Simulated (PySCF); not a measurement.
Gas-phase reaction: 2 Ba(OH)2 + 3 C2H4 ⇌ 2 BaOH + 2 HCHO (formaldehyde) + C4H10 (n-butane)

Method: PySCF energies plus ideal-gas RRHO corrections (1 bar). The comparison is the NASA 1993 polynomial table, which mixes measured and estimated data. † marks an energy on the PBE0/def2-TZVP geometry and frequencies. MP2 freezes the core. Open shells (unrestricted): BaOH (multiplicity 2); the rest are closed-shell singlets. Ba: scalar-relativistic def2 core potential, no spin-orbit coupling. For this reaction the table lies outside the span of B3LYP, M06-2X, MP2, r2SCAN, ωB97M-V, ωB97X-V in their largest bases here; which side is off was not settled. MP2 isn't extrapolated to the basis-set limit. The table's entry may be an old estimate for Ba(OH)2, BaOH (not checked at source).

M06-2X/def2-TZVP† gives ΔH°(298 K) = 257.3 kJ.

**Question.** What does MP2/def2-SVP† give, and where does the table lie?

**Answer.** MP2/def2-SVP†: 146.7 kJ. Table: 299.8 kJ.
